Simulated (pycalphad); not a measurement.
CALPHAD calculation (pycalphad, COST 507 light-alloy database (1999)), 1 atm. These are 1990s assessments: newer ones move some temperatures and phases. Amounts are mole fractions of atoms.

Task: Give the equilibrium state of Al-1.757Cu-1.112Li (wt.%) at 680 K.

Result: FCC_A1, fraction 0.984, with 0.82 Cu, 1.0 Li wt.%; ALCULI_T1, fraction 0.016, with 51.1 Cu, 5.6 Li wt.%.

Task: Give the equilibrium state of Al-1.757Cu-1.112Li (wt.%) at 920 K.

Result: FCC_A1, fraction 0.690, with 0.34 Cu, 1.0 Li wt.%; LIQUID, fraction 0.310, with 4.9 Cu, 1.3 Li wt.%.

Database names, with the compositions (at.%) that they take in these runs: ALCULI_T1: Al 50 Cu 25 Li 25. FCC_A1 is fcc.
